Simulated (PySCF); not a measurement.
Gas-phase reaction: 4 (CH₃)₃Si + SiH₂ → 5 SiH₄ + 3 C₄H₆ (butadiene)

Computed with PySCF and rigid-rotor harmonic-oscillator thermochemistry at 1 bar. † marks an energy on the PBE0/def2-TZVP geometry and frequencies; other levels use their own. CCSD(T) freezes the core. 6-31G* has spherical d functions here. Open shells (unrestricted): (CH₃)₃Si (multiplicity 2); the rest are closed-shell singlets. B3LYP is the form with VWN-RPA correlation. (CH₃)₃Si: computed as isolated molecules; such fragments, hydroxides, amides, oligomers or adducts are transient or little studied in the gas. CCSD(T) isn't extrapolated to the basis-set limit.

```json
[
 {"level": "B3LYP/6-31G*", "ΔH°(298 K), kJ": "…"},
 {"level": "B3LYP/def2-TZVP†", "ΔH°(298 K), kJ": "…"},
 {"level": "CCSD(T)/def2-SVP†", "ΔH°(298 K), kJ": "9"},
 {"level": "HF/def2-TZVP†", "ΔH°(298 K), kJ": "84"},
 {"level": "PBE/def2-SVP", "ΔH°(298 K), kJ": "112"},
 {"level": "PBE/def2-TZVP†", "ΔH°(298 K), kJ": "152"},
 {"level": "PBE0/def2-SVP†", "ΔH°(298 K), kJ": "…"},
 {"level": "PBE0/def2-TZVP", "ΔH°(298 K), kJ": "…"},
 {"level": "ωB97M-V/def2-TZVP†", "ΔH°(298 K), kJ": "126"}
]
```

Problem. Complete the blanks.

Solution. 
- B3LYP/6-31G*, ΔH°(298 K), kJ: 58
- B3LYP/def2-TZVP†, ΔH°(298 K), kJ: 35
- PBE0/def2-SVP†, ΔH°(298 K), kJ: 177
- PBE0/def2-TZVP, ΔH°(298 K), kJ: 199
